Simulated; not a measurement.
## A self-consistent single point of WC (P3m1, 2 atoms in the cell) with the unnamed code

Level of theory: LDA (PW92), PAW files made with PBE (plane waves; the unnamed code).

The input file:

Input for the unnamed code:
```yaml
crystal:
  lattice:
    - [1.462275, -2.532735, 0.000000]
    - [1.462275, 2.532735, 0.000000]
    - [0.000000, 0.000000, 2.854200]
  atoms:
    - { symbol: W, position: [0.000000, 0.000000, 0.017518] }
    - { symbol: C, position: [0.333333, 0.666667, 0.500000] }
basis:
  ecutwfc: 420.0
kpoints:
  mp_grid: { grid: [13, 13, 12] }
hamiltonian:
  xc: lda
  pseudopotentials: { paw: { folder: ./paw }, kind: paw }
scf:
  occupations: { method: gaussian, width: 0.1 }
output:
  forces: true
  eigenvalues: true
  stress: true
```

Output (repeated stretches shortened):

```
WARN the atoms were moved onto the symmetric positions of the space group found under crystal.symmetry.tolerance 1.0e-5 (fractional …
WARN dft: RAYON_NUM_THREADS=1 ignored (pool sized by the plan → 1); use --threads N
Pseudopotentials: kind: paw
Pseudopotential: W, paw, valence charge 14
Pseudopotential: C, paw, valence charge 4
Crystal: 2 atoms, lattice volume = 21.141 Å³
Basis set: ecut = 420 eV, 405 PW (Γ)
Bands: 13, of which v1, the nominal top of the filled ones, is band 9 counted from 1 (8 counted from 0)
Symmetry: 6 space group operations
Space group: P3m1 (ITA 156), of the structure as read, at distance tolerance 2.8e-5 Å
k-points: 217 of 2028 (time reversal used)
PAW frozen core: W, regenerated for the run's functional, and the local potential with it
PAW frozen core: C, regenerated for the run's functional, and the local potential with it
Initial density: superposition of atomic densities (chi_scale 0.1, normalization cell, long waves kept (reshape's long-wave potential 0.00 eV rms))
Initial wavefunctions: pseudopotential atomic-orbital guess
Eigensolver: davidson
Functional: x = slater, c = lda
SCF iter   1: F=—  HF=-10375.345670 eV  |F-HF|=—  |Δ(HF+E_count)|=         —  Δρ=1.30e-1  dr2=4.88e0  ethr=3.10e-3  ⟨swp⟩=5.0  Hψ=13534  notcnv=0
all-band conjugate gradients solve this SCF's bands
preconditioner: auto → none
SCF iter   2: F=—  HF=-10374.744963 eV  |F-HF|=—  |Δ(HF+E_count)|=   6.01e-1  Δρ=9.13e-2  dr2=2.49e0  ethr=3.10e-3  ⟨swp⟩=2.0  Hψ=5416  notcnv=0
SCF iter   3: F=—  HF=-10374.119846 eV  |F-HF|=—  |Δ(HF+E_count)|=   6.25e-1  Δρ=7.50e-3  dr2=1.14e-2  ethr=3.10e-3  ⟨swp⟩=2.2  Hψ=4837  notcnv=0
SCF iter   4: F=—  HF=-10374.118901 eV  |F-HF|=—  |Δ(HF+E_count)|=   9.45e-4  Δρ=1.09e-3  dr2=1.26e-4  ethr=6.32e-5  ⟨swp⟩=1.0  Hψ=4542  notcnv=0
SCF iter   5: F=—  HF=-10374.118957 eV  |F-HF|=—  |Δ(HF+E_count)|=   5.59e-5  Δρ=1.84e-4  dr2=5.49e-6  ethr=7.02e-7  ⟨swp⟩=2.3  Hψ=4315  notcnv=0
SCF iter   6: F=—  HF=-10374.118954 eV  |F-HF|=—  |Δ(HF+E_count)|=   2.25e-6  Δρ=4.82e-5  dr2=4.56e-7  ethr=3.05e-8  ⟨swp⟩=2.1  Hψ=4299  notcnv=0
SCF iter   7: F=-10374.118954 eV  HF=-10374.118954 eV  |F-HF|=1.91e-9  |Δ(HF+E_count)|=   1.53e-7  Δρ=9.35e-6  dr2=6.76e-9  ethr=5.56e-10  ⟨swp⟩=5.3  Hψ=12926  notcnv=0
SCF 1 converged in 7 iterations: F = -10374.118954 eV  dr2 = 6.76e-9
SCF converged after 7 iterations
Free energy (F): -10374.118954 eV
Harris-Foulkes:  -10374.118954 eV  (|F-HF|=1.91e-9)
Internal energy: -10374.117184 eV  (E = F + TS)
E sigma→0 (E₀):  -10374.118069 eV
Entropy (-TS):   -0.001771 eV (-0.885 meV/atom)
Fermi energy:    19.680135 eV
--- Per-component energies (eV) ---
  E_band       = -73.609022
  E_kinetic    = 508.119617
  E_local      = -623.569363  (includes V_loc(G=0)·N_el)
  E_nonlocal   = 3.827490
  E_hartree    = 251.625451
  E_xc         = -313.211226
  E_vxc        = -290.103517  (∫ρ·V_xc dr)
  E_paw        = -8416.379044  (= ΣΔE_a)
  E_vpaw       = -175.133726  (= ΣTr[D̂ρ^β])
  E_aug_tail   = 0.000165  (compensation charges beyond the density's cutoff)
  E_ewald      = -1784.876356
  E_core_change = 0.346082  (= ΣΔE_core)
  E_smearing   = -0.001771  (= −TS)
  E_closure    = 0.000000  (closes the sum)
  Σ components = -10374.118954   (vs F -10374.118954, Δ=0.00e0)
--- Forces (eV/Å), atoms counted from 1 ---
  atom   1  W      0.00000000    -0.00000000    -0.60691072
  atom   2  C      0.00000000    -0.00000000     0.60686082
  max |Σ_I F_I| component: 4.99e-5 eV/Å
--- Stress (GPa, compression-positive) ---
      -15.027710       0.000000       0.000000
       -0.000000     -15.027710      -0.000000
        0.000000      -0.000000     -18.276689
  P = ⅓ Tr σ = -16.1107 GPa (-161.107 kbar)
  The stress holds the Pulay correction. Without it, at fixed plane waves, as pw.x and ABINIT print it: P = -16.3463 GPa
--- Band table (eV; the first three rows and the last of 217) ---
  k-point 0: bands = ["-54.2812", "-18.2602", "-18.1631", "-18.1631", "5.5103", "15.4325", "16.3942", "16.3942", "19.8242", "22.7556", "22.7556", "25.1975", "25.1975"]
  k-point 1: bands = ["-54.2787", "-18.3094", "-18.1589", "-18.1589", "5.6766", "15.3482", "16.4691", "16.4691", "19.7997", "22.2170", "22.2170", "25.5033", "25.5033"]
  k-point 2: bands = ["-54.2718", "-18.4421", "-18.1473", "-18.1473", "6.1558", "14.9673", "16.6834", "16.6834", "19.9647", "21.2168", "21.2168", "25.7557", "25.7557"]
  k-point 216: bands = ["-54.1847", "-18.7819", "-18.6626", "-18.5443", "8.9920", "12.7098", "14.3390", "18.0580", "18.9854", "24.0295", "25.8349", "26.8143", "28.6183"]
```

The run converged in 7 iterations.

The starting cell has typed, rounded lattice constants, without a prior relaxation at this level. Its lattice was rescaled by up to half a per cent. One atom was moved a little off its site on purpose. Spin-orbit coupling is off. Spin polarisation is off. With a pressure of about -16 GPa the cell is away from its equilibrium volume at this level. The unnamed code's pressure includes its estimate of the finite-basis (Pulay) stress.
